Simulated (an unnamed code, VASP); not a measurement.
# Cross-check of SnTe2 (1T-SnTe2, 1 layer) between VASP and the unnamed code

Wanted: the spread between two codes on one cell, functional and k mesh. Of the first pair: The structure shown is the start of the unnamed-code relaxation below; VASP solves that cell, so the two are compared at the walk's first step.

Program: the unnamed code. Level of theory: plane waves, with VASP 6.6.1 beside it; PBE. Results are calculated unless marked as measured.

## 1. The starting structure

The cell holds 3 atoms: 2 Te and 1 Sn. Cell: a = 3.785 Å, b = 3.785 Å, c = 25.002 Å, α = 90.0°, β = 90.0°, γ = 120.0°. Vacuum lies along c.

## 2. The unnamed code: relaxation, PBE

The unnamed code runs on its default PAW (the set named soft_2) files.

The two programs are compared at the cell with which this relaxation starts, whose forces are those of its first step.

File input.yaml:

```yaml
crystal:
  lattice:
    - [3.784553, 0.0, 0.0]
    - [-1.8922765, 3.27751904, 0.0]
    - [0.0, 0.0, 25.0023461027]
  atoms:
    - { symbol: Te, position: [0.6666666667, 0.3333333333, 0.4399587125] }
    - { symbol: Sn, position: [0.0, 0.0, 0.5] }
    - { symbol: Te, position: [0.3333333333, 0.6666666667, 0.5600412875] }
kpoints:
  mp_grid: { grid: [12, 12, 1] }
hamiltonian:
  xc: pbe
scf:
  occupations: { method: fermi_dirac, width: 0.05 }
  convergence: { dr2_threshold: 1.0e-08 }
efield:
  axis: 3
  dipole_correction: true
  ramp_position: 0.97
  ramp_width: 0.04
relax:
  f_tol: 0.01
  cell: { fix: [c, alpha, beta] }
output:
  write_potential: true
  write_density: true
  volumetric_format: npy
```

Command:

```sh
$ dft run input.yaml --threads 4 --pin off --max-ram 8192MiB --backend cpu --events-out ev --progress --plain --runs-dir out
```

Numbers of over 12 decimals in the logs are rounded to 6 here.

Output:

```text
Warning: relax.cell: scf.convergence.dr2_threshold = 1e-8 eV is looser than the 3e-10 eV advised for a relaxation that steers and ends on the stress (1e-10 eV for each atom of the cell: 3). What an SCF threshold leaves in a stress goes as its square root, and in the free energy as the threshold itself, and one threshold admits the most on a small cell: [figures from the program's tests cut] Set scf.convergence.dr2_threshold to 3e-10 eV or tighter. The threshold is an SCF's pass mark: one that does not reach it within its budget of iterations ends unconverged, or closes short of it on a stop that the run arms, and scf.convergence.dr2_threshold's page says what that costs each kind of run
Engine: dft, aarch64-unknown-linux-gnu
Pseudopotentials: kind: paw
Pseudopotential: Te, paw, valence charge 16, recommended cutoff 420 eV (normal), Te.paw
Pseudopotential: Sn, paw, valence charge 14, recommended cutoff 420 eV (normal), Sn.paw
Functional definition: PBE
  parameter kappa = 0.804
  parameter beta = 0.066725
  exchange = pbe_x(kappa = kappa, mu = beta*pi^2/3)
  correlation = pbe_c(beta = beta)
Crystal: 3 atoms, lattice volume = 310.128 Å³
Basis set: ecut = 420 eV, 6071 PW (Γ), exchange–correlation on 54×54×360 points (8 copies of the dense FFT grid, shifted against one another)
Bands: 28, of which v1, the nominal top of the filled ones, is band 23 counted from 1 (22 counted from 0)
Symmetry: 6 space group operations
k-points: 19 of 144 (time reversal used)
Non-local potential: Te, projectors of the file, l = 0: 2, l = 1: 2, l = 2: 2, l = 3: 2
Non-local potential: Sn, projectors of the file, l = 0: 2, l = 1: 2, l = 2: 2, l = 3: 2
PAW form: soft (Blöchl's): semilocal exchange-correlation on the pseudo side does not see the compensation charge
PAW one-centre angular grid: Te, 590 points (default); XC on 64 Gauss nodes
PAW one-centre angular grid: Sn, 590 points (default); XC on 64 Gauss nodes
Initial density: superposition of atomic densities (neutral atoms: chi_scale 0, normalization atom), corrected by the library's trained network
Initial wavefunctions: pseudopotential atomic-orbital guess
Functional: x = pbe(κ = 0.804, μ = 0.219515), c = pbe(β = 0.066725)
SCF iter   1: F=—  HF=-19982.084314 eV  |F-HF|=—  |Δ(HF+E_count)|=         —  Δρ=1.22e-3  dr2=2.40e-2  ethr=1.77e-3  p=-0.000 e·Å  D=-3.48e-6 V/Å  ΔV_dip=0.00 eV  dr2_dipole=3.41e-8  V_vac-E_F(+/−)=4.78/4.78 eV  ⟨swp⟩=12.2  Hψ=3377  notcnv=0
efield: sawtooth ramp at fractional position 0.9700 (set: `efield.ramp_position`, or a place that a band, a saddle search or an elastic batch's reference lends), width 0.0400; the density the first Hamiltonian is built on has a dipole p = -0.000 e·Å; the dipole correction subtracts the counter field D = -3.48e-6 V/Å, which shifts the + side's vacuum level by +0.00 eV against the − side's; the planar-averaged density in the ramp window peaks in size at 5.4e-6 e/Å³
preconditioner: auto → LDOS  [metal: Δε(μ)=0.058 eV  Ē_g=9.664 eV  σ=0.050 eV  W_gap=0.27  n_scr=44 (ndim 8)  ℏωp=8.4 eV  f_vac=0.720  D(μ)=1.32/eV (n_scr^D=6)  β→1.0]
SCF iter   2: F=—  HF=-19982.090073 eV  |F-HF|=—  |Δ(HF+E_count)|=   5.76e-3  Δρ=1.60e-3  dr2=2.98e-2  ethr=5.22e-5  p=-0.000 e·Å  D=-3.75e-5 V/Å  ΔV_dip=0.00 eV  dr2_dipole=5.05e-8  V_vac-E_F(+/−)=5.15/5.15 eV  ⟨swp⟩=3.2  Hψ=1354  notcnv=0  defer=10
SCF iter   3: F=—  HF=-19982.083312 eV  |F-HF|=—  |Δ(HF+E_count)|=   6.76e-3  Δρ=3.86e-4  dr2=3.50e-4  ethr=5.22e-5  p=-0.000 e·Å  D=-7.47e-6 V/Å  ΔV_dip=0.00 eV  dr2_dipole=3.33e-9  V_vac-E_F(+/−)=5.00/5.00 eV  ⟨swp⟩=2.9  Hψ=1141  notcnv=0  defer=10
SCF iter   4: F=—  HF=-19982.083168 eV  |F-HF|=—  |Δ(HF+E_count)|=   1.43e-4  Δρ=7.31e-5  dr2=2.27e-5  ethr=7.61e-7  p=-0.000 e·Å  D=-2.71e-6 V/Å  ΔV_dip=0.00 eV  dr2_dipole=9.81e-10  V_vac-E_F(+/−)=4.99/4.99 eV  ⟨swp⟩=2.3  Hψ=961  notcnv=0  defer=10
SCF iter   5: F=—  HF=-19982.083162 eV  |F-HF|=—  |Δ(HF+E_count)|=   6.07e-6  Δρ=1.35e-5  dr2=3.95e-7  ethr=4.94e-8  p=-0.000 e·Å  D=-1.89e-6 V/Å  ΔV_dip=0.00 eV  dr2_dipole=5.92e-11  V_vac-E_F(+/−)=4.99/4.99 eV  ⟨swp⟩=2.4  Hψ=1069  notcnv=0  defer=10
SCF iter   6: F=—  HF=-19982.083175 eV  |F-HF|=—  |Δ(HF+E_count)|=   1.28e-5  Δρ=4.04e-6  dr2=6.64e-8  ethr=8.59e-10  p=-0.000 e·Å  D=-2.33e-6 V/Å  ΔV_dip=0.00 eV  dr2_dipole=2.65e-11  V_vac-E_F(+/−)=4.99/4.99 eV  ⟨swp⟩=2.7  Hψ=1020  notcnv=0  defer=10
SCF iter   7: F=-19982.083175 eV  HF=-19982.083175 eV  |F-HF|=4.79e-9  |Δ(HF+E_count)|=   1.94e-8  Δρ=7.41e-7  dr2=2.89e-9  ethr=2.17e-11  p=-0.000 e·Å  D=-1.98e-6 V/Å  ΔV_dip=0.00 eV  dr2_dipole=5.39e-13  V_vac-E_F(+/−)=4.99/4.99 eV  ⟨swp⟩=8.1  Hψ=3684  notcnv=0
[...]
Basis set: ecut = 420 eV, 7139 PW (Γ), exchange–correlation on 60×60×360 points (8 copies of the dense FFT grid, shifted against one another)
Initial wavefunctions: pseudopotential atomic-orbital guess (no wavefunctions were taken with the density)
iter 1 solved again at ethr=3.42e-6 eV; its pass at ethr=3.10e-3 eV (dr2=1.58e-3 eV) is discarded
SCF iter   1: F=—  HF=-19984.350044 eV  |F-HF|=—  |Δ(HF+E_count)|=         —  Δρ=1.99e-4  dr2=5.45e-6  ethr=3.42e-6  p=-0.000 e·Å  D=-1.66e-6 V/Å  ΔV_dip=0.00 eV  dr2_dipole=5.27e-14  V_vac-E_F(+/−)=5.13/5.13 eV  ⟨swp⟩=3.0  Hψ=4177  notcnv=0
efield: sawtooth ramp at fractional position 0.9700 (set: `efield.ramp_position`, or a place that a band, a saddle search or an elastic batch's reference lends), width 0.0400; the density the first Hamiltonian is built on has a dipole p = -0.000 e·Å; the dipole correction subtracts the counter field D = -1.66e-6 V/Å, which shifts the + side's vacuum level by +0.00 eV against the − side's; the planar-averaged density in the ramp window peaks in size at 3.7e-6 e/Å³
eigensolver tolerance schedule: the retry pair's looser diagonalisation over-reported the residual by 288.01 of it (diagonalisation noise at 0.47 of the residual, at the tolerance the schedule requests for it); recorded, not acted on — ethr = c·dr2/N_el stays at c = 1.0e-1
preconditioner: auto → LDOS  [metal: Δε(μ)=0.027 eV  Ē_g=8.177 eV  σ=0.050 eV  W_gap=0.13  n_scr=56 (ndim 8)  ℏωp=7.7 eV  f_vac=0.701  D(μ)=1.50/eV (n_scr^D=6)  β→1.0]
SCF iter   2: F=—  HF=-19984.354978 eV  |F-HF|=—  |Δ(HF+E_count)|=   4.93e-3  Δρ=2.47e-5  dr2=2.29e-6  ethr=1.18e-8  p=-0.000 e·Å  D=-1.61e-6 V/Å  ΔV_dip=0.00 eV  dr2_dipole=1.39e-12  V_vac-E_F(+/−)=5.14/5.14 eV  ⟨swp⟩=3.1  Hψ=1267  notcnv=0
SCF iter   3: F=—  HF=-19984.354964 eV  |F-HF|=—  |Δ(HF+E_count)|=   1.39e-5  Δρ=8.02e-6  dr2=2.15e-7  ethr=4.99e-9  p=-0.000 e·Å  D=-1.71e-6 V/Å  ΔV_dip=0.00 eV  dr2_dipole=4.29e-15  V_vac-E_F(+/−)=5.13/5.13 eV  ⟨swp⟩=3.0  Hψ=1090  notcnv=0
SCF iter   4: F=-19984.354976 eV  HF=-19984.354976 eV  |F-HF|=7.74e-7  |Δ(HF+E_count)|=   1.18e-5  Δρ=1.59e-6  dr2=9.66e-9  ethr=2.17e-11  p=-0.000 e·Å  D=-1.67e-6 V/Å  ΔV_dip=0.00 eV  dr2_dipole=2.89e-14  V_vac-E_F(+/−)=5.13/5.13 eV  ⟨swp⟩=11.5  Hψ=4061  notcnv=0
SCF 6 converged in 4 iterations: F = -19984.354976 eV  dr2 = 9.66e-9
relax step   6: F+E_penalty+E_count = -19984.35497639 eV  Δ(F+E_penalty+E_count) = -3.833e-3 eV  max|allowed force component| = 5.075e-3 eV/Å  Δτ_max = 0.0000 Å  P = -0.008 GPa  Ω = 369.161 Å³  fix = [c, alpha, beta]  reactions: c -0.008 GPa  stress off target by 7.34e-3 GPa on what of the cell is left free  SCF on the basis re-selected at this cell (its energy is not comparable with the rows above)  (4 SCF iters)
basis re-selected at this cell: Δ(F+E_penalty+E_count) = -3.833e-3 eV, ΔP = +0.002 GPa vs the last step (what re-selecting the basis moved, of the pressure what is left beyond the Pulay correction that the steps carried, after the strain that the cell walked since its last selection, with what the two solves' SCF thresholds leave and, on support functions, any second-order correction that the steps lacked; it is no measure of the basis error at this ecutwfc). The dense FFT grid was sized anew with the basis: this SCF ran on 30×30×180 points, the steps before it on 27×27×180, so part of this shift can come from that change (see relax.cell in the input reference). [rest of the remark cut]
WARN: The input density's exchange-correlation potential varies sharply where the density is thin. Do not read a vacuum level from v_tot or v_xc, or from such a field of the output density. On a cell that repeats whose density bears no net charge and no dipole along the vacuum's axis use v_es (v_loc + v_h of the components); under efield.dipole_correction with no amplitude use v_es + v_field, which holds any external [...]
SCF converged after 4 iterations
Free energy (F): -19984.354976 eV
Harris-Foulkes:  -19984.354976 eV  (|F-HF|=7.74e-7)
Internal energy: -19984.343003 eV  (E = F + TS)
E sigma→0 (E₀):  -19984.348990 eV
Entropy (-TS):   -0.011973 eV (-3.991 meV/atom)
Fermi energy:    -1.560299 eV
Dipole field:    D = -0.000002 V/Å  (p = -0.000004 e·Å, saw-weighted, corrected)
Work function:   Φ+ = 5.1331 eV   Φ− = 5.1331 eV
Levels:          The Fermi level and band energies are counted from a zero that moves with the ramp; work functions are not
--- Per-component energies (eV) ---
  E_band       = -1086.340456
  E_kinetic    = 546.365913
  E_local      = -36557.909708  (includes V_loc(G=0)·N_el)
  E_nonlocal   = -651.952919
  E_hartree    = 18499.377510
  E_xc         = -628.968253
  E_vxc        = -301.608684  (∫ρ·V_xc dr)
  E_paw        = -13464.027297  (= ΣΔE_a)
  E_vpaw       = -1119.985053  (= ΣTr[D̂ρ^β])
  E_aug_tail   = -0.000393  (compensation charges beyond the density's cutoff)
  E_efield     = 0.000000  (sawtooth field / dipole correction)
  E_vefield    = 0.000021  (∫n·V_field dr)
  E_ewald      = 12272.772143
  E_smearing   = -0.011973  (= −TS)
  E_closure    = 0.000000  (closes the sum)
  Σ components = -19984.354976   (vs F -19984.354976, Δ=0.00e0)
--- Forces (eV/Å), atoms counted from 1 ---
  atom   1  Te    -0.00000000     0.00000000     0.00507497
  atom   2  Sn    -0.00000000     0.00000000    -0.00000085
  atom   3  Te    -0.00000000     0.00000000    -0.00507411
  max |Σ_I F_I| component: 1.34e-8 eV/Å
--- Stress (GPa, compression-positive) ---
       -0.007344      -0.000000       0.000000
       -0.000000      -0.007344       0.000000
        0.000000       0.000000      -0.007897
  P = ⅓ Tr σ = -0.0075 GPa (-0.075 kbar)
--- Band table (eV; the first three rows and the last of 19) ---
  k-point 0: bands = [... 19 lower, -2.0499, -2.0499, -1.5842, -1.5842, -0.6906, 1.0518, 1.7047, 1.7047, ... 1 higher]
  k-point 1: bands = [... 19 lower, -2.7284, -2.2797, -1.9866, -1.5310, -0.2911, 1.3558, 1.7474, 1.8485, ... 1 higher]
  k-point 2: bands = [... 19 lower, -3.0461, -2.6987, -2.6556, -1.5575, -0.2190, 1.4431, 2.1834, 2.4921, ... 1 higher]
  k-point 18: bands = [... 19 lower, -5.0865, -4.8975, -2.6539, -2.6539, -0.9233, 2.3962, 2.3962, 3.2576, ... 1 higher]
--- Relaxed structure (5 steps of the walk, 5 accepted, 1 SCFs on fresh bases) ---
  F+E_penalty+E_count = -19984.35497639 eV   max|allowed force component| = 5.075e-3 eV/Å   (the final SCF, on the basis selected at the relaxed cell)
  cell:  # Å, volume = 369.1607 Å³
    - [4.129068, 0.0, 0]
    - [-2.064534, 3.575878, 0]
    - [0, 0, 25.0023461027]
  atoms:
    - { symbol: Te, position: [0.666667, 0.333333, 0.428605] }
    - { symbol: Sn, position: [0, 0, 0.500000] }
    - { symbol: Te, position: [0.333333, 0.666667, 0.571395] }
```

It took 27 s on 4 threads of Arm Neoverse V1, shared host; peak memory 0.79 GiB.

## 3. VASP: single point, PBE, start cell, pair 1

The same cell, functional, mesh and smearing now go to VASP, with its own data sets.

Lines of VASP's logs that name or quote its potential files are left out.

File INCAR:

```
SYSTEM = SnTe2
PREC = Accurate
ENCUT = 400
EDIFF = 1E-06
NELM = 120
ISMEAR = -1
SIGMA = 0.05
LREAL = .FALSE.
ALGO = Normal
GGA = PE
NBANDS = 19
LORBIT = 11
LWAVE = .FALSE.
LCHARG = .FALSE.
ISIF = 2
LDIPOL = .TRUE.
IDIPOL = 3
DIPOL = 0.5 0.5 0.5
LVHAR = .TRUE.
LASPH = .TRUE.
GGA_COMPAT = .FALSE.
NELMDL = -8
```

File POSCAR:

```
SnTe2
1.0
    3.7845530000      0.0000000000      0.0000000000
   -1.8922770000      3.2775190000      0.0000000000
    0.0000000000      0.0000000000     25.0023460000
Te Sn
2 1
Direct
    0.6666667920      0.3333332316      0.4399587143
    0.3333334723      0.6666667684      0.5600412857
    0.0000000000      0.0000000000      0.5000000000
```

File KPOINTS:

```
Automatic mesh
0
Gamma
12 12 1
0 0 0
```

The projector-augmented-wave data sets are Te and Sn_d (PBE family, release 64).

Command:

```sh
$ mpirun -np 1 vasp_std
```

Output:

```text
[banner, memory and clock lines left out]
running    1 mpi-ranks, on    1 nodes
 distrk:  each k-point on    1 cores,    1 groups
 distr:  one band on    1 cores,    1 groups

 POSCAR found type information on POSCAR TeSn
 POSCAR found :  2 types and       3 ions
 LDA part: xc-table for (Slater+PW92), standard interpolation
 POSCAR, INCAR and KPOINTS ok, starting setup
 FFT: planning ... GRIDC
 FFT: planning ... GRID_SOFT
 FFT: planning ... GRID
 WAVECAR not read
 entering main loop
       N       E                     dE             d eps       ncg     rms          rms(c)
DAV:   1     0.161876491899E+03    0.16188E+03   -0.98196E+03   874   0.876E+02
DAV:   2     0.519877078633E+01   -0.15668E+03   -0.15348E+03   928   0.215E+02
DAV:   3    -0.778998948074E+01   -0.12989E+02   -0.12944E+02   937   0.783E+01
DAV:   4    -0.821993301050E+01   -0.42994E+00   -0.42891E+00  1101   0.151E+01
DAV:   5    -0.822749797724E+01   -0.75650E-02   -0.75647E-02  1102   0.175E+00
DAV:   6    -0.822776418108E+01   -0.26620E-03   -0.26620E-03  1112   0.219E-01
DAV:   7    -0.822777640496E+01   -0.12224E-04   -0.12224E-04  1123   0.410E-02
DAV:   8    -0.822777708291E+01   -0.67795E-06   -0.67808E-06  1062   0.737E-03    0.117E+01
DAV:   9    -0.809828909277E+01    0.12949E+00   -0.13891E-01   985   0.437E+00    0.735E+00
DAV:  10    -0.806008890673E+01    0.38200E-01   -0.17184E-01   944   0.314E+00    0.810E-01
DAV:  11    -0.805627531624E+01    0.38136E-02   -0.23841E-02   938   0.179E+00    0.445E-01
DAV:  12    -0.805629605248E+01   -0.20736E-04   -0.12059E-03   922   0.293E-01    0.736E-02
DAV:  13    -0.805625595644E+01    0.40096E-04   -0.22239E-04  1141   0.155E-01    0.471E-02
DAV:  14    -0.805623272205E+01    0.23234E-04   -0.85879E-05   878   0.591E-02    0.220E-02
DAV:  15    -0.805624817847E+01   -0.15456E-04   -0.43782E-06   908   0.123E-02    0.140E-02
DAV:  16    -0.805634241864E+01   -0.94240E-04   -0.25049E-05   752   0.149E-02    0.368E-03
DAV:  17    -0.805638600210E+01   -0.43583E-04   -0.22675E-06   767   0.522E-03    0.366E-03
DAV:  18    -0.805645056040E+01   -0.64558E-04   -0.33241E-06   731   0.806E-03    0.281E-03
DAV:  19    -0.805645430383E+01   -0.37434E-05   -0.64337E-08   832   0.318E-03    0.120E-03
DAV:  20    -0.805647656090E+01   -0.22257E-04   -0.49072E-07   712   0.307E-03    0.559E-04
DAV:  21    -0.805647959057E+01   -0.30297E-05   -0.39148E-08   818   0.108E-03    0.446E-04
DAV:  22    -0.805648171410E+01   -0.21235E-05   -0.34437E-08   720   0.689E-04    0.980E-05
DAV:  23    -0.805648221631E+01   -0.50221E-06   -0.55741E-09   695   0.333E-04
   1 F= -.80564822E+01 E0= -.80514941E+01  d E =-.997615E-02
```

(Part 1 of 2 ends here.)

[Lines on the potential files, build, host, timing and source positions are cut from VASP's logs without a mark.]

[Logs are printed without paths, hosts, clocks, repeated set-up lines and the standing remarks that a program may print on its own settings, such as how far it seeks lower states.]

[Hosts, paths, dates, database ids (printed as entryN), source tags and the programs' standing remarks are cut or masked in the printed files.]

[VASP runs that did not converge can be left out without a line of their own.]
